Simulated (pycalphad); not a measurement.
Source of the numbers: pycalphad with the COST 507 light-alloy database (1999); pressure 1 atm. These are 1990s assessments: newer ones move some temperatures and phases. Amounts are mole fractions of atoms.

Q: Give the equilibrium state of Mg-5.048Al-1.75Cu (wt.%) at 602 °C.

A: 
```
T = 875.00 K, P = 101325 Pa, N = 1 mol of atoms
G = -39648 J/mol, H = 20280 J/mol, S = 68.49 J/(mol K)  (SER reference)
chemical potentials (J/mol): Mg -38464, Al -56101, Cu -92858
phase             fraction      x(Mg)      x(Al)      x(Cu)
LIQUID              0.5362     0.9173     0.0701     0.0127
HCP_A3              0.4638     0.9813     0.0186   3.22e-05
```

Q: Give the equilibrium state of Mg-5.048Al-1.75Cu (wt.%) at 327 °C.

A: 
```
T = 600.00 K, P = 101325 Pa, N = 1 mol of atoms
G = -23447 J/mol, H = 7799 J/mol, S = 52.08 J/(mol K)  (SER reference)
chemical potentials (J/mol): Mg -22802, Al -29834, Cu -69753
phase             fraction      x(Mg)      x(Al)      x(Cu)
HCP_A3              0.9637     0.9685     0.0315   1.07e-06
QPHASE              0.0363     0.3750     0.4375     0.1875
```

Database names, with the compositions (at.%) that they take in these runs: QPHASE: Al 44 Mg 38 Cu 19. HCP_A3 is hcp.
